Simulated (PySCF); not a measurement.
Gas-phase reaction: 2 InH2Cl ⇌ InHCl2 + InH + H2

Method: PySCF energies plus ideal-gas RRHO corrections (1 bar). † marks an energy on the PBE0/def2-TZVP geometry and frequencies. MP2 and CCSD(T) freeze the core. All species are closed-shell singlets. In: scalar-relativistic def2 core potential, no spin-orbit coupling. InH2Cl, InHCl2, InH: computed as isolated molecules; such fragments, hydroxides, amides, oligomers or adducts are transient or little studied in the gas. MP2 isn't extrapolated to the basis-set limit; its ΔH°(298 K) is 29.2 kJ in def2-SVP and 18.7 kJ in def2-TZVPP. CCSD(T) isn't extrapolated to the basis-set limit; its ΔH°(298 K) is 18.9 kJ in def2-SVP and 24.2 kJ in def2-TZVPP. The harmonic model lacks anharmonicity and excited electronic states, which grow with temperature; levels with a mode under 35 cm⁻¹ are left out. Soft modes under 120 cm⁻¹ make the harmonic entropy rough for InHCl2.

ΔH° and ΔS° at 298 K: CCSD(T)/def2-SVP† 19 kJ, 99 J/K; CCSD(T)/def2-TZVPP† 24 kJ, 99 J/K; MP2/def2-SVP† 29 kJ, 99 J/K.

### Question
With the heat capacities included, give log10 K (1 bar) at 600, 1000, 1400, 1800, 2000 K from CCSD(T)/def2-SVP†, CCSD(T)/def2-TZVPP†, MP2/def2-SVP†.

### Answer
```tsv
T (K)	CCSD(T)/def2-SVP†	CCSD(T)/def2-TZVPP†	MP2/def2-SVP†
600	3.6	3.2	2.7
1000	4.4	4.1	3.8
1400	4.6	4.4	4.3
1800	4.8	4.6	4.5
2000	4.8	4.7	4.5
```
